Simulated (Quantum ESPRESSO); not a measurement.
A dielectric-response calculation of LiI (Fm-3m, 2 atoms in the cell) with Quantum ESPRESSO.

Computed with PBE, SSSP 1.1.2 efficiency (PBE) pseudopotentials (plane waves; Quantum ESPRESSO).

```
LiI
1.0
    0.00000     3.02505     3.02505
    3.02505     0.00000     3.02505
    3.02505     3.02505     0.00000
Li I
1 1
Direct
  0.00000   0.00000   0.00000
  0.50000   0.50000   0.50000
```

Reference input (self-consistent single point, DFT, PBE, plane waves, SSSP 1.1.2 efficiency (PBE) pseudopotentials): ecutwfc = 40 Ry; ecutrho = 320 Ry; occupations = smearing; smearing = fd; degauss = 0.0036749 Ry; potentials = {Li: li_pbe_v1.4.uspp.F.UPF, I: I.pbe-n-kjpaw_psl.0.2.UPF}; K_POINTS = automatic 7 7 7 0 0 0; conv_thr = 1e-08 Ry; mixing_beta = 0.4. This run's input differs from it in these lines:

```diff
@@ -14,5 +14,4 @@
    ecutrho = 320
-   occupations = 'smearing'
-   smearing = 'fd'
-   degauss = 0.0036749
+   occupations = 'fixed'
+   nbnd = 9
 /
@@ -29,3 +28,3 @@
 K_POINTS {automatic}
-7 7 7  0 0 0
+17 17 17  0 0 0
 CELL_PARAMETERS {bohr}
```

Step 2 (ph.x):

```fortran
phonons at the zone centre
&INPUTPH
   prefix = 'scf'
   outdir = './work'
   tr2_ph = 1.0d-14
   trans = .false.
   epsil = .true.
   zeu = .true.
/
0.0 0.0 0.0
```

Output (repeated stretches shortened):

Output of step 1:

```
     Self-consistent Calculation

     iteration #  1     ecut=    40.00 Ry     beta= 0.40

     Threshold (ethr) on eigenvalues was too large:
     Diagonalizing with lowered threshold

     total energy              =    -393.56389491 Ry
     estimated scf accuracy    <       0.01813712 Ry

     iteration #  2     ecut=    40.00 Ry     beta= 0.40

     total energy              =    -393.56074519 Ry
     estimated scf accuracy    <       0.00513433 Ry

     iteration #  3     ecut=    40.00 Ry     beta= 0.40

     total energy              =    -393.56134717 Ry
     estimated scf accuracy    <       0.00007458 Ry

   [... 4 blocks of this kind left out ...]

     iteration #  8     ecut=    40.00 Ry     beta= 0.40

     total energy              =    -393.56141381 Ry
     estimated scf accuracy    <       0.00000003 Ry

     iteration #  9     ecut=    40.00 Ry     beta= 0.40
     End of self-consistent calculation

     Number of k-points >= 100: set verbosity='high' to print the bands.

     highest occupied, lowest unoccupied level (ev):     2.3480    6.5322

!    total energy              =    -393.56141381 Ry
     estimated scf accuracy    <          6.1E-11 Ry

     convergence has been achieved in   9 iterations

     Forces acting on atoms (cartesian axes, Ry/au):

     atom    1 type  1   force =     0.00000000    0.00000000    0.00000000
     atom    2 type  2   force =     0.00000000    0.00000000    0.00000000

     Total force =     0.000000     Total SCF correction =     0.000000

          total   stress  (Ry/bohr**3)                   (kbar)     P=       -3.19
  -0.00002166   0.00000000   0.00000000           -3.19        0.00        0.00
   0.00000000  -0.00002166   0.00000000            0.00       -3.19        0.00
   0.00000000   0.00000000  -0.00002166            0.00        0.00       -3.19

   JOB DONE.
```

Output of step 2:

```
     Reading xml data from directory:

     ./work/scf.save/

     G-vector sticks info
     --------------------
     sticks:   dense  smooth     PW     G-vecs:    dense   smooth      PW
     Sum        1429     721    223                35989    12675    2229

     Reading collected, re-writing distributed wavefunctions in ./work/

     Number and degeneracy of irreps per q-point
       N         xq(1)         xq(2)         xq(3)   N irreps
       1   0.000000000   0.000000000   0.000000000       2
        3   3

     Calculation of q =    0.0000000   0.0000000   0.0000000

     phonons at the zone centre

     bravais-lattice index     =            0
     lattice parameter (alat)  =       8.0844  a.u.
     unit-cell volume          =     373.6150 (a.u.)^3
     number of atoms/cell      =            2
     number of atomic types    =            2
     kinetic-energy cut-off    =      40.0000  Ry
     charge density cut-off    =     320.0000  Ry
     convergence threshold     =      1.0E-14
     beta                      =       0.7000
     number of iterations used =            4
     Exchange-correlation= PBE
                           (   1   4   3   4   0   0   0)

     crystal axes: (cart. coord. in units of alat)
               a(1) = (  0.0000  0.7071  0.7071 )
               a(2) = (  0.7071  0.0000  0.7071 )
               a(3) = (  0.7071  0.7071  0.0000 )

     reciprocal axes: (cart. coord. in units 2 pi/alat)
               b(1) = ( -0.7071  0.7071  0.7071 )
               b(2) = (  0.7071 -0.7071  0.7071 )
               b(3) = (  0.7071  0.7071 -0.7071 )

     Atoms inside the unit cell:

     Cartesian axes

     site n.  atom      mass           positions (alat units)
        1  Li      6.9400   tau(    1) = (    0.00000    0.00000    0.00000  )
        2  I     126.9045   tau(    2) = (    0.70711    0.70711    0.70711  )

     49 Sym.Ops. (with q -> -q+G )

     G cutoff =  529.7648  (  35989 G-vectors)     FFT grid: ( 48, 48, 48)
     number of k points=   165

     ./li_pbe_v1.4.uspp.F.UPF
     Pseudo is Ultrasoft, Zval =  3.0
     Using radial grid of  751 points,  5 beta functions with:
     Q(r) pseudized with 10 coefficients,  rinner =    1.150   1.150   1.150

     ./I.pbe-n-kjpaw_psl.0.2.UPF
     Pseudo is Projector augmented-wave + core cor, Zval =  7.0
     Shape of augmentation charge: PSQ
     Using radial grid of 1247 points,  4 beta functions with:
     Q(r) pseudized with 0 coefficients

     Mode symmetry, O_h (m-3m)  point group:

     Electric field:
     Dielectric constant
     Born effective charges as d Force / d E

     Atomic displacements:
     There are    2 irreducible representations

     Representation     1      3 modes -  To be done

     Representation     2      3 modes -  To be done

     Electric Fields Calculation

      iter #   1   av.it.:   7.6
      thresh= 1.000E-02 alpha_mix =  0.700 |ddv_scf|^2 =  1.988E-07

      iter #   2   av.it.:  14.3
      thresh= 4.458E-05 alpha_mix =  0.700 |ddv_scf|^2 =  1.743E-08

   [... 3 blocks of this kind left out ...]

      iter #   6   av.it.:  13.4
      thresh= 1.091E-08 alpha_mix =  0.700 |ddv_scf|^2 =  3.969E-16

     End of electric fields calculation

          Dielectric constant in cartesian axis

          (       4.115746117      -0.000000000      -0.000000000 )
          (      -0.000000000       4.115746117      -0.000000000 )
          (      -0.000000000      -0.000000000       4.115746117 )

          Effective charges (d Force / dE) in cartesian axis without acoustic sum rule applied (asr)

           atom    1  Li    Mean Z*:        1.33330
      Ex  (        1.33330       -0.00000       -0.00000 )
      Ey  (       -0.00000        1.33330       -0.00000 )
      Ez  (       -0.00000       -0.00000        1.33330 )
           atom    2  I     Mean Z*:       -1.33131
      Ex  (       -1.33131       -0.00000       -0.00000 )
      Ey  (       -0.00000       -1.33131       -0.00000 )
      Ez  (       -0.00000       -0.00000       -1.33131 )

          Effective charges Sum: Mean:        0.00200
              0.00200       -0.00000       -0.00000
             -0.00000        0.00200       -0.00000
             -0.00000       -0.00000        0.00200

          Effective charges (d Force / dE) in cartesian axis with asr applied:
           atom    1  Li    Mean Z*:        1.33230
      E*x (        1.33230        0.00000        0.00000 )
      E*y (        0.00000        1.33230        0.00000 )
      E*z (        0.00000        0.00000        1.33230 )
           atom    2  I     Mean Z*:       -1.33230
      E*x (       -1.33230       -0.00000       -0.00000 )
      E*y (       -0.00000       -1.33230       -0.00000 )
      E*z (       -0.00000       -0.00000       -1.33230 )
   JOB DONE.
```

The run converged in 9 iterations. 

Summary of the result:
Free energy E − TS: -5354.6758 eV
Top of the valence band (on the code's own zero): 2.35 eV
Gap on the k-point mesh: 4.18 eV
Pressure: -0.32 GPa
ε∞ at this k-point mesh, which may be far from converged in small-gap cells (xx, yy, zz): 4.12, 4.12, 4.12
Born charges at this mesh (mean of the diagonal, e): Li 1.33, I -1.33

The starting cell has typed, rounded lattice constants, without a prior relaxation at this level. Its lattice was rescaled by up to half a per cent. Spin-orbit coupling is off.
